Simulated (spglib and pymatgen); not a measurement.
Space group P2₁/c (No. 14); a = 3.7382 Å, b = 10.1462 Å, c = 6.3786 Å, α = 90.00°, β = 91.37°, γ = 90.00°

```csv
atom,site,symmetry,x,y,z
K,4e,1,0.4795,0.3180,0.0845
Ag,2a,-1,0.0000,0.0000,0.0000
F,4e,1,0.4050,0.0531,0.2219
F,4e,1,0.0172,0.8096,0.1246
```

Problem. Expand the sites to the full conventional cell.

Solution. 14 atoms, in fractional coordinates:

| atom | x | y | z |
|---|---|---|---|
| K | 0.4795 | 0.1820 | 0.5845 |
| K | 0.4795 | 0.3180 | 0.0845 |
| K | 0.5205 | 0.6820 | 0.9155 |
| K | 0.5205 | 0.8180 | 0.4155 |
| Ag | 0.0000 | 0.0000 | 0.0000 |
| Ag | 0.0000 | 0.5000 | 0.5000 |
| F | 0.4050 | 0.0531 | 0.2219 |
| F | 0.4050 | 0.4469 | 0.7219 |
| F | 0.5950 | 0.5531 | 0.2781 |
| F | 0.5950 | 0.9469 | 0.7781 |
| F | 0.0172 | 0.6904 | 0.6246 |
| F | 0.0172 | 0.8096 | 0.1246 |
| F | 0.9828 | 0.1904 | 0.8754 |
| F | 0.9828 | 0.3096 | 0.3754 |

The structure is the DFT-relaxed one (GGA, GGA+U or r2SCAN) of Materials Project entry mp-1104293. (spglib and pymatgen; tolerance 0.01 Å.)
